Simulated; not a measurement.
Input (CCSD(T)/aug-cc-pV(D+d)Z):
A basis named .json is the Basis Set Exchange file of that set.

Input for the program:
```yaml
crystal:
  periodic: [false, false, false]
  atoms:
    - {symbol: Si, position_ang: [0.02784394, 0.02501039, 0.85662652]}
    - {symbol: Cl, position_ang: [1.72423796, -0.87432161, -0.26611920]}
    - {symbol: Cl, position_ang: [-1.62332482, -1.07243222, -0.15152530]}
    - {symbol: Cl, position_ang: [-0.12384345, 1.92615704, -0.28781264]}
basis:
  gaussian:
    orbitals: aug-cc-pV_D+d_Z.json
total_charge: -1
magnetization: {spin_polarized: false}
correlation: {method: ccsd_t, electrons: outside_noble_gas}
output: {forces: true}
```

End of the output:

```
mean field evaluation 2: about -45378.1582 eV, gradient 1.7e1 eV
mean field evaluation 4: about -45379.1574 eV, gradient 1.6e0 eV
mean field evaluation 8: about -45379.1928 eV, gradient 1.5e-1 eV
mean field evaluation 16: about -45379.1931 eV, gradient 6.6e-7 eV
mean field -45379.19306921 eV, -1667.6545861717 hartree, gradient 6.6e-7 eV, S^2 0.000000; 0 other end points of the search recorded, 0 dependent functions left out
20 core orbitals not correlated
reference -45379.19306921 eV, -1667.6545861717 hartree; 13, 13 occupied and 95, 95 virtual orbitals, 1248 factors
densities: 4.15 GiB planned
second order -15.05654293 eV of doubles, -0.00000000 eV of singles
coupled cluster: 2.83 GiB planned
cycle   1  -15.85353121 eV  change   -8.0e-1 eV  update   9.0e-2
cycle   2  -16.17954706 eV  change   -3.3e-1 eV  update   2.7e-2
cycle   3  -16.24712189 eV  change   -6.8e-2 eV  update   1.3e-2
cycle   4  -16.24285089 eV  change    4.3e-3 eV  update   3.2e-3
cycle   5  -16.24096464 eV  change    1.9e-3 eV  update   1.3e-3
cycle   6  -16.24089301 eV  change    7.2e-5 eV  update   5.1e-4
cycle   7  -16.24096047 eV  change   -6.7e-5 eV  update   2.0e-4
cycle   8  -16.24099334 eV  change   -3.3e-5 eV  update   7.0e-5
cycle   9  -16.24099262 eV  change    7.2e-7 eV  update   2.4e-5
cycle  10  -16.24098386 eV  change    8.8e-6 eV  update   8.2e-6
cycle  11  -16.24098401 eV  change   -1.6e-7 eV  update   3.1e-6
perturbative correction -0.56616900 eV, -0.0208063271 hartree
the calculation of the forces begins
0.76 GiB of device memory are held for the factors and their scratch space
Total energy: -45396.00022223 eV, -1668.2722376527 hartree
Atom 0 at     0.027844     0.025010     0.856627 Å, force     0.010053     0.009031     0.309302 eV/Å
Atom 1 at     1.724238    -0.874322    -0.266119 Å, force     0.111073    -0.060323    -0.105146 eV/Å
Atom 2 at    -1.623325    -1.072432    -0.151525 Å, force    -0.110098    -0.073412    -0.097575 eV/Å
Atom 3 at    -0.123843     1.926157    -0.287813 Å, force    -0.011028     0.124704    -0.106580 eV/Å
Dipole moment:     0.000897     0.000805     0.027587 e Å
```

It need not be the lowest isomer of its formula. Whether it binds its extra electron was not tested at this geometry.
